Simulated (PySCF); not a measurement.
Gas-phase reaction: Ga2O + 4 F = 2 GaF + F2O

Method: PySCF energies plus ideal-gas RRHO corrections (1 bar). † marks an energy on the PBE0/def2-TZVP geometry and frequencies; other levels use their own. MP2 and CCSD(T) freeze the core. 6-31G* has spherical d functions here. Open shells (unrestricted): F (multiplicity 2); the rest are closed-shell singlets. Spin-orbit splitting is ignored; it lowers the true energy and changes the entropy of F. Ga: all electrons, no relativistic terms. MP2 isn't extrapolated to the basis-set limit. CCSD(T) isn't extrapolated to the basis-set limit.

```json
[
 {"level": "CCSD(T)/def2-SVP†", "ΔH°(298 K), kJ": "-547"},
 {"level": "CCSD(T)/def2-TZVPP†", "ΔH°(298 K), kJ": "-615"},
 {"level": "HF/6-31G*", "ΔH°(298 K), kJ": "-83"},
 {"level": "M06-2X/def2-TZVP†", "ΔH°(298 K), kJ": "?"},
 {"level": "MP2/def2-TZVPP†", "ΔH°(298 K), kJ": "-670"},
 {"level": "PBE/def2-SVP", "ΔH°(298 K), kJ": "-812"},
 {"level": "PBE/def2-TZVP†", "ΔH°(298 K), kJ": "?"},
 {"level": "r2SCAN/def2-TZVP†", "ΔH°(298 K), kJ": "?"},
 {"level": "ωB97M-V/def2-TZVP†", "ΔH°(298 K), kJ": "-672"},
 {"level": "ωB97X-V/def2-TZVP†", "ΔH°(298 K), kJ": "?"}
]
```

Problem. Fill in the missing entries.

Solution. 
- M06-2X/def2-TZVP†, ΔH°(298 K), kJ: -641
- PBE/def2-TZVP†, ΔH°(298 K), kJ: -798
- r2SCAN/def2-TZVP†, ΔH°(298 K), kJ: -684
- ωB97X-V/def2-TZVP†, ΔH°(298 K), kJ: -675
